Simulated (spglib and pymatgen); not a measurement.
## LaSiRh structure problem

```yaml
crystal:
  lattice:
    - [6.39128, 0.00000, 0.00000]
    - [0.00000, 6.39128, 0.00000]
    - [0.00000, 0.00000, 6.39128]
  atoms:
    - { symbol: La, position: [0.36279, 0.86279, 0.63721] }
    - { symbol: La, position: [0.13721, 0.13721, 0.13721] }
    - { symbol: La, position: [0.86279, 0.63721, 0.36279] }
    - { symbol: La, position: [0.63721, 0.36279, 0.86279] }
    - { symbol: Si, position: [0.65944, 0.15944, 0.34056] }
    - { symbol: Si, position: [0.84056, 0.84056, 0.84056] }
    - { symbol: Si, position: [0.15944, 0.34056, 0.65944] }
    - { symbol: Si, position: [0.34056, 0.65944, 0.15944] }
    - { symbol: Rh, position: [0.07731, 0.57731, 0.92269] }
    - { symbol: Rh, position: [0.42269, 0.42269, 0.42269] }
    - { symbol: Rh, position: [0.57731, 0.92269, 0.07731] }
    - { symbol: Rh, position: [0.92269, 0.07731, 0.57731] }
```

Task: Give the reciprocal lattice vectors (with 2π) and the volume of the Brillouin zone.

Result: rows in 1/Å:
```
0.9831  0.0000  0.0000
0.0000  0.9831  0.0000
0.0000  0.0000  0.9831
```

Zone volume 0.9501 Å⁻³.

Task: How many irreducible k-points remain of a Γ-centred 7×7×7 mesh, with time reversal?

Result: 24 of 343.

The structure is the DFT-relaxed one (GGA, GGA+U or r2SCAN) of Materials Project entry mp-1103155. By spglib and pymatgen, symprec 0.01 Å.
